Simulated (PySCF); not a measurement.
Gas-phase reaction: 3 Na₂O + 3 Br₂ → 3 Na₂Br₂ + O₃

Computed with PySCF and rigid-rotor harmonic-oscillator thermochemistry at 1 bar. † marks an energy on the PBE0/def2-TZVP geometry and frequencies; other levels use their own. CCSD(T) freezes the core. 6-31G* has spherical d functions here. All species are closed-shell singlets. For Na the outer core is correlated in a valence basis, which is rough. Br: all electrons, no relativistic terms. CCSD(T) isn't extrapolated to the basis-set limit. Strong static correlation: O₃. Warning, large T1 diagnostic: Na₂O, O₃ (CCSD(T)/def2-TZVPP†).

```json
[
 {"level": "CCSD(T)/def2-TZVPP†", "ΔH°(298 K), kJ": "[?]"},
 {"level": "HF/6-31G*", "ΔH°(298 K), kJ": "[?]"},
 {"level": "M06-2X/def2-TZVP†", "ΔH°(298 K), kJ": "-1357"},
 {"level": "PBE/def2-TZVP†", "ΔH°(298 K), kJ": "-1227"},
 {"level": "PBE0/def2-QZVP†", "ΔH°(298 K), kJ": "[?]"},
 {"level": "LDA/def2-TZVP†", "ΔH°(298 K), kJ": "-1253"},
 {"level": "ωB97X-V/def2-TZVP†", "ΔH°(298 K), kJ": "-1374"}
]
```

Question: Fill in the missing entries.

Answer: 
- CCSD(T)/def2-TZVPP†, ΔH°(298 K), kJ: -1351
- HF/6-31G*, ΔH°(298 K), kJ: -1623
- PBE0/def2-QZVP†, ΔH°(298 K), kJ: -1331
